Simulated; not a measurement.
DFT, PBE, plane waves, the program's default PAW files: Pt, long cell, atoms displaced (from the phase in space group 194, mp-2647022) (Pt16), 16 atoms. Basis and mesh were picked for this test and aren't claimed converged.

```json
{
  "cell": "2.76, 2.76, 38.34 Å; 90, 90, 120°",
  "distance_to_the_nearest_atom": "2.77 to 2.87 Å",
  "task": "single point",
  "k mesh": "8×8×1",
  "hamiltonian.xc": "pbe",
  "kind_of_files": "paw",
  "scf.occupations.method": "fermi_dirac",
  "scf.occupations.width": "0.1 eV",
  "output.forces": "true",
  "binding of workers (--pin)": "off",
  "k-point pools (--kpoint-pools)": "1",
  "memory maximum (--max-ram)": "8GiB",
  "accuracy": "medium (default)",
  "basis.precision": "auto (default)",
  "basis.xc_grid": "2 (default)",
  "scf.eigensolver.kind": "auto (default)",
  "scf.convergence.dr2_threshold": "2.53034e-07 (default)",
  "scf.lower_state_search": "light (default)",
  "k-points after symmetry": "34",
  "bands_at_the_start": "173",
  "electrons": "288",
  "plane waves at Γ": "4947",
  "cutoff (eV)": "420",
  "FFT grid": "20×20×270",
  "symmetry_operations": "1"
}
```

Settings of this run: scf.mixing.algorithm = auto, scf.mixing.preconditioner = local_kerker; 4 threads.

```
iteration  dr2 (eV)     Hψ
---------  --------  -----
1           6.91e-2  18907
2            7.26e1   8241
3            2.40e2   7679
4            1.28e1   7011
5           2.18e-1   6469
6            4.29e1   5536
7           3.01e-2   5522
8           7.28e-3   6491
9           8.72e-4   5486
10          1.61e-3   5486
11          9.97e-4   5486
12          2.59e-2   5486
13          9.27e-4   5486
14          5.30e-4   5486
15          1.09e-4   5486
16          5.66e-5   5547
17          1.73e-5   5486
18          1.25e-6   5486
19          2.42e-6   5486
20          2.60e-5   5486
21          3.96e-6   5486
22          3.52e-7   5486
23          3.89e-6  10911
24          6.62e-7   5486
25          1.81e-7  11504
```

It converged after 25 SCF iterations (all cycles of the run, searches included).

Problem. The cycle is slow. Which setting should be changed?

Solution. One answer among several that fit: scf.mixing.preconditioner = auto (default) (7 SCF iterations (all cycles of the run, searches included)) or scf.mixing.preconditioner = ldos (8 SCF iterations (all cycles of the run, searches included)), all else kept. The other changes of this size gave: scf.mixing.preconditioner = kerker (11); scf.mixing.preconditioner = kerker_dos (13); scf.mixing.preconditioner = none (54). The first change moves the result by: energy under 0.001 meV/atom, forces (largest component) 0.020 meV/Å. Counts are of single runs.

Keys are those of the program.
